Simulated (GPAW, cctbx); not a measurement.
# GaAs with N on a As site: the scripts behind a bonding study

Short scripts, each with its output. The cell is our own: GaAs with N on a As site, neutral, in a cell of 16 atoms, repeated periodically, so this is a dense ordered array of defects; cell and atoms are relaxed.

### 1. Relax the structure

```text
cell
1.0
     0.000000000    5.750000000    5.750000000
     5.750000000    0.000000000    5.750000000
     5.750000000    5.750000000    0.000000000
Ga N As
8 1 7
Direct
0.125000000 0.625000000 0.125000000
0.125000000 0.125000000 0.125000000
0.625000000 0.125000000 0.125000000
0.625000000 0.625000000 0.125000000
0.125000000 0.125000000 0.625000000
0.125000000 0.625000000 0.625000000
0.625000000 0.625000000 0.625000000
0.625000000 0.125000000 0.625000000
0.000000000 0.000000000 0.000000000
0.000000000 0.500000000 0.000000000
0.500000000 0.500000000 0.000000000
0.500000000 0.000000000 0.000000000
0.000000000 0.500000000 0.500000000
0.000000000 0.000000000 0.500000000
0.500000000 0.000000000 0.500000000
0.500000000 0.500000000 0.500000000
```

```python
from ase.constraints import FixSymmetry
from ase.filters import FrechetCellFilter
from ase.io import read, write
from ase.optimize import BFGS
from ase.parallel import parprint
from gpaw import GPAW, PW, FermiDirac

atoms = read("start.vasp")
atoms.set_constraint(FixSymmetry(atoms))
atoms.calc = GPAW(mode=PW(900), xc="PBE", kpts={"size": (2, 2, 2), "gamma": True},
                 occupations=FermiDirac(0.1), maxiter=120, symmetry={"tolerance": 1e-5}, txt="relax.txt")
BFGS(FrechetCellFilter(atoms), maxstep=0.15).run(fmax=0.04, steps=60)
parprint("cell  %.4f %.4f %.4f  %.2f %.2f %.2f" % tuple(atoms.cell.cellpar()))
parprint("volume %.3f A^3, largest force %.3f eV/A, largest stress %.2f GPa" % (atoms.get_volume(), abs(atoms.get_forces()).max(), 160.218 * abs(atoms.get_stress()).max()))
atoms.set_constraint()
write("relaxed.vasp", atoms, direct=True)
```

```console
$ OMP_NUM_THREADS=1 mpirun -n 8 gpaw python run.py > gpaw.log
```

```text
      Step        Energy          fmax
BFGS:    0      -65.569545        1.963454
BFGS:    1      -65.787040        1.832210
BFGS:    2      -66.660990        0.926621
BFGS:    3      -66.903608        0.379895
BFGS:    4      -66.927516        0.391602
BFGS:    5      -66.940004        0.382931
BFGS:    6      -67.014193        0.272300
BFGS:    7      -67.031136        0.225866
BFGS:    8      -67.047263        0.199585
BFGS:    9      -67.059734        0.176729
BFGS:   10      -67.082970        0.149224
BFGS:   11      -67.090465        0.062038
BFGS:   12      -67.091497        0.009718
cell  7.9741 7.9741 7.9741  60.00 60.00 60.00
volume 358.528 A^3, largest force 0.006 eV/A, largest stress 0.03 GPa
```

Time: 3 min on 8 cores of Arm Neoverse V2 (shared host), peak memory 2.6 GiB.

### 2. Build the all-electron density and subtract free atoms

```text
cell
1.0
     0.000000000    5.638508810    5.638508810
     5.638508810    0.000000000    5.638508810
     5.638508810    5.638508810    0.000000000
As Ga N
7 8 1
Direct
0.501881550 0.501881550 0.998118450
0.501881550 0.998118450 0.501881550
0.998118450 0.501881550 0.501881550
0.501881550 0.998118450 0.998118450
0.998118450 0.501881550 0.998118450
0.998118450 0.998118450 0.501881550
0.500000000 0.500000000 0.500000000
0.330280830 0.889906390 0.889906390
0.889906390 0.330280830 0.889906390
0.889906390 0.889906390 0.330280830
0.373640160 0.373640160 0.373640160
0.889906390 0.889906390 0.889906390
0.373640160 0.373640160 0.879079520
0.373640160 0.879079520 0.373640160
0.879079520 0.373640160 0.373640160
0.000000000 0.000000000 0.000000000
```

```python
import numpy as np
from ase.io import read
from ase.units import Bohr
from gpaw import GPAW, PW, FermiDirac
from gpaw.calculator import GPAW as OldGPAW
from gpaw.mpi import serial_comm, world
from scipy.special import erfc
from scipy.spatial import cKDTree

atoms = read("cell.vasp")
atoms.calc = GPAW(mode=PW(550), xc="PBE", kpts={"size": (3, 3, 3), "gamma": True},
                 occupations=FermiDirac(0.1), maxiter=120, symmetry={"tolerance": 1e-5}, txt="scf.txt")
atoms.get_potential_energy()
rho = atoms.calc.get_all_electron_density(gridrefinement=2)
moments = atoms.get_magnetic_moments() if atoms.calc.get_number_of_spins() == 2 else np.zeros(len(atoms))
total = atoms.get_magnetic_moment() if moments.any() else 0.0
if world.rank == 0:
    free = OldGPAW(mode=PW(550), xc="PBE", txt=None, communicator=serial_comm)
    neutral = atoms.copy()
    neutral.set_initial_magnetic_moments(None)
    free.initialize(neutral)
    free.set_positions(neutral)
    drho = rho - free.get_all_electron_density(gridrefinement=2)
    # GPAW starts from confined atoms: exchange their smooth part for that of the datasets' free atoms
    h = np.stack(np.meshgrid(*[np.fft.fftfreq(n, 1 / n) for n in drho.shape], indexing="ij"), -1)
    gabs = np.linalg.norm(h @ atoms.cell.reciprocal(), axis=-1)
    tails = np.fft.fftn(free.get_pseudo_density(gridrefinement=2))
    g, form, v0 = np.linspace(0, gabs.max(), 1500), {}, 0
    for e in set(atoms.symbols):
        idx = atoms.symbols.search(e)
        d = free.setups[idx[0]].data
        r, w = d.rgd.r_g * Bohr, d.rgd.r_g**2 * d.rgd.dr_g
        j0 = np.sinc(2 * g[:, None] * r)
        smooth = sum(f * p**2 for f, p in zip(d.f_j, d.phit_jg)) + np.sqrt(4 * np.pi) * d.nct_g
        full = sum(f * p**2 for f, p in zip(d.f_j, d.phi_jg)) + np.sqrt(4 * np.pi) * d.nc_g
        phase = sum(np.exp(-2j * np.pi * h @ s) for s in atoms.get_scaled_positions()[idx])
        tails -= np.interp(gabs, g, j0 @ (smooth * w)) * phase * drho.size / atoms.get_volume()
        form[e] = j0 @ (full * w)
        v0 += 2 * np.pi / 3 * 14.3996 * (full * w * r**2).sum() * len(idx)  # V A^3
    tails *= 0.5 * erfc((gabs - 1.8) / 0.25)  # the tails differ at long wavelengths alone
    drho += np.fft.ifftn(tails).real  # crystal minus superposed spherical free atoms
    np.save("drho.npy", drho)
    dv = atoms.get_volume() / drho.size
    print("grid", drho.shape, " electrons %.3f" % (rho.sum() * dv), " moved by bonding %.3f e" % (abs(drho).sum() * dv / 2))
    pts = np.indices(drho.shape).reshape(3, -1).T / drho.shape @ atoms.cell
    shifts = (np.indices((3, 3, 3)).reshape(3, -1).T - 1) @ atoms.cell
    images = (atoms.positions[None] + shifts[:, None]).reshape(-1, 3)
    dist, idx = cKDTree(images).query(pts, k=4)
    out = drho.ravel()[dist[:, 0] > 0.5]
    print("deformation density beyond 0.5 A of the nuclei: max %.3f, min %.3f e/A^3" % (out.max(), out.min()))
    tie = dist < dist[:, :1] + 1e-4
    q = -np.bincount((idx % len(atoms))[tie], (drho.ravel()[:, None] / tie.sum(1, keepdims=True) * tie)[tie], len(atoms)) * dv
    print("atom        x       y       z   Voronoi charge  moment")
    for a, s, c, m in zip(atoms, atoms.get_scaled_positions(), q, moments):
        print("%-2s%-3d %7.4f %7.4f %7.4f %10.3f %10.2f" % (a.symbol, a.index + 1, *s, c, m))
    np.savez("free.npz", g=g, **form)
    print("mean inner potential of superposed free atoms %.3f V" % (v0 / atoms.get_volume()))
    print("total magnetic moment %.3f muB" % total)
```

```console
$ OMP_NUM_THREADS=1 mpirun -n 8 gpaw python run.py > gpaw.log
```

```text
grid (90, 90, 90)  electrons 486.000  moved by bonding 3.697 e
deformation density beyond 0.5 A of the nuclei: max 0.167, min -0.066 e/A^3
atom        x       y       z   Voronoi charge  moment
As1    0.5019  0.5019  0.9981     -0.143       0.00
As2    0.5019  0.9981  0.5019     -0.143       0.00
As3    0.9981  0.5019  0.5019     -0.143       0.00
As4    0.5019  0.9981  0.9981     -0.143       0.00
As5    0.9981  0.5019  0.9981     -0.143       0.00
As6    0.9981  0.9981  0.5019     -0.143       0.00
As7    0.5000  0.5000  0.5000     -0.168       0.00
Ga8    0.3303  0.8899  0.8899      0.245       0.00
Ga9    0.8899  0.3303  0.8899      0.245       0.00
Ga10   0.8899  0.8899  0.3303      0.245       0.00
Ga11   0.3736  0.3736  0.3736      0.111       0.00
Ga12   0.8899  0.8899  0.8899      0.245       0.00
Ga13   0.3736  0.3736  0.8791      0.111       0.00
Ga14   0.3736  0.8791  0.3736      0.111       0.00
Ga15   0.8791  0.3736  0.3736      0.111       0.00
N 16   0.0000  0.0000  0.0000     -0.395       0.00
mean inner potential of superposed free atoms 14.763 V
total magnetic moment 0.000 muB
```

Time: 19 s.

### 3. Fourier-transform the difference

```python
from cctbx import adptbx, crystal, miller, xray
from cctbx.eltbx import tiny_pse
import numpy as np

cs = crystal.symmetry(unit_cell=(11.277, 11.277, 11.277, 90, 90, 90), space_group_symbol='Hall: F -4 2 3')  # F-43m
atoms = [  # label, site, U (iso, or U11 U22 U33 U12 U13 U23 in A^2), occupancy
    ("As1", (0.25, 0.25, 0.50188), 0.0000, 1),
    ("As2", (0.5, 0, 0), 0.0000, 1),
    ("Ga1", (0.38991, 0.11009, 0.61009), 0.0000, 1),
    ("Ga2", (0.37364, 0.87364, 0.87364), 0.0000, 1),
    ("N1", (0, 0, 0), 0.0000, 1),
]
xs = xray.structure(crystal_symmetry=cs)
for label, site, u, occ in atoms:
    u = adptbx.u_cif_as_u_star(cs.unit_cell(), u) if isinstance(u, tuple) else u
    xs.add_scatterer(xray.scatterer(label, site=site, u=u, occupancy=occ))
xs.scattering_type_registry(table="wk1995")
drho = np.load("drho.npy")
T = np.array([[-1, 1, 1], [1, -1, 1], [1, 1, -1]])  # conventional axes in terms of the primitive ones
dF = np.fft.ifftn(drho) * 1434.11103  # electrons a conventional cell, indexed by primitive hkl
ms = miller.build_set(cs, anomalous_flag=False, d_min=0.9).sort("resolution")
iam = ms.structure_factors_from_scatterers(xs, algorithm="direct").f_calc()
p1 = xs.expand_to_p1()
z = np.array([tiny_pse.table(sc.scattering_type).atomic_number() for sc in p1.scatterers()])
x = np.array(p1.sites_frac())
free = np.load("free.npz")
print("static structure factors of the conventional cell: F in electrons, V (Mott-Bethe) in volts")
print("   h  k  l      d  |F| table  |F| free   |F| DFT   change   |V| free  |V| DFT  change %")
for h, d, table in list(zip(ms.indices(), ms.d_spacings().data(), iam.data()))[:18]:
    df = dF[tuple(np.rint(np.linalg.solve(T, h)).astype(int))]
    phase = np.exp(2j * np.pi * x @ h)
    f = sum(np.interp(1 / d, free["g"], free[sc.scattering_type]) * p for sc, p in zip(p1.scatterers(), phase))
    fz = (z * phase).sum()
    c = 14.3996 * d * d / (np.pi * cs.unit_cell().volume())
    v0, v1 = abs(fz - f) * c, abs(fz - f - df) * c
    print("%4d%3d%3d %7.4f %9.3f %9.3f %9.3f %8.3f %9.3f %8.3f %8s" % (h + (d, abs(table), abs(f), abs(f + df), abs(f + df) - abs(f), v0, v1, "%.1f" % (100 * (v1 / v0 - 1)) if v0 > 0.02 else "-")))
```

```console
$ python run.py
```

```text
static structure factors of the conventional cell: F in electrons, V (Mott-Bethe) in volts
   h  k  l      d  |F| table  |F| free   |F| DFT   change   |V| free  |V| DFT  change %
   1  1  1  6.5108    61.306    61.340    61.771    0.431     0.350    0.294    -15.9
   0  2  0  5.6385    19.722    19.789    19.953    0.164     0.038    0.021    -44.2
   0  2  2  3.9870    78.717    78.867    78.428   -0.439     0.388    0.410      5.8
   1  3  1  3.4001    62.227    62.402    61.673   -0.729     0.270    0.297     10.1
   2  2  2  3.2554  1161.089  1161.878  1166.839    4.961     6.664    6.492     -2.6
   0  4  0  2.8192    15.792    15.340    11.779   -3.561     0.248    0.157    -36.5
   1  3  3  2.5871   170.210   170.296   169.097   -1.199     0.769    0.794      3.3
   0  4  2  2.5216   149.129   149.208   148.096   -1.112     0.652    0.675      3.5
   2  4  2  2.3019   158.150   157.975   156.701   -1.274     0.694    0.715      3.0
   3  3  3  2.1703   153.913   153.506   152.285   -1.221     0.718    0.735      2.4
   1  5  1  2.1703   205.028   204.683   203.696   -0.986     0.868    0.882      1.7
   0  4  4  1.9935  1388.110  1384.767  1382.296   -2.471     6.244    6.276      0.5
   1  5  3  1.9062    99.111    98.853    98.102   -0.751     0.361    0.370      2.3
   0  6  0  1.8795   255.931   255.028   254.201   -0.827     1.000    1.009      0.9
   2  4  4  1.8795    55.818    55.685    54.972   -0.713     0.207    0.214      3.6
   0  6  2  1.7831   114.706   114.360   113.928   -0.432     0.392    0.396      1.1
   3  5  3  1.7197    48.624    48.504    47.972   -0.532     0.155    0.160      3.1
   2  6  2  1.7001   903.876   900.662   897.132   -3.531     3.718    3.751      0.9
```

Time: 0.36 s on 1 core of Arm Neoverse V2 (shared host), peak memory 0.1 GiB.

[Outputs are excerpts: Python notices, other lines and further rows are left out; steps that failed or that the build refused (PBEsol, TPSS) are not shown.]

[Logs are printed without paths, hosts, clocks, repeated set-up lines and the standing remarks that a program may print on its own settings, such as how far it seeks lower states.]
